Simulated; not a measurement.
The lowest doublet and quartet of FSi (SMILES F[Si]); geometries from B3LYP-D3(BJ)/def2-TZVP, each state relaxed from the structure named, with no frequency check.
Doublet at the quartet's geometry (charge 0, multiplicity 2):
```xyz
2

F      0.0000     0.0000    -0.9902
Si     0.0000     0.0000     0.6365
```

```tsv
level	gap E(doublet) − E(quartet), vertical, at the quartet's geometry (kcal/mol)	cost
U-HF/cc-pV(Q+d)Z	-56.77	-
U-B3LYP/def2-TZVPP	-88.23	×1
U-BHLYP/def2-TZVPP	-86.69	×1
U-MP2/cc-pV(D+d)Z	-74.37	-
U-SCS-MP2/cc-pV(D+d)Z	-79.38	-
U-SCS-MP2/cc-pV(T+d)Z	-82.37	-
U-CCSD/cc-pV(D+d)Z	-80.01	-
U-CCSD/cc-pV(T+d)Z	-80.74	-
U-CCSD(T)/cc-pV(Q+d)Z	-81.99	×10
U-CCSDT(Q)/cc-pV(D+d)Z	-80.83	×10
SA-CASSCF(3,4)/cc-pV(Q+d)Z	-71.73	-
FIC-NEVPT4(SD) on SA-CASSCF(3,4)/cc-pV(T+d)Z	-81.84	-
FIC-MRCISD+Q on SA-CASSCF(3,4)/cc-pV(T+d)Z	-81.44	-
FIC-MRCISD+Q on SA-CASSCF(3,4)/cc-pV(Q+d)Z	-81.58	-
```

The rows run from -88.23 (U-B3LYP/def2-TZVPP) to -56.77 kcal/mol (U-HF/cc-pV(Q+d)Z).

A positive gap puts the quartet lower; no zero-point energy. U- takes an unrestricted doublet. The quartet is unrestricted in single-reference levels. Active spaces average the two states.

Correlated levels freeze the cores.

Run with an electronic-structure code (Gaussian basis) for Hartree–Fock, density functionals and correlated methods. Each number belongs to the level named beside it.

Costs are rough ratios of core time to U-PBE/def2-TZVPP (about 2.3 s over the structures, on one shared machine); a dash marks a level with no comparable run of its own.

The program is a first-principles code.
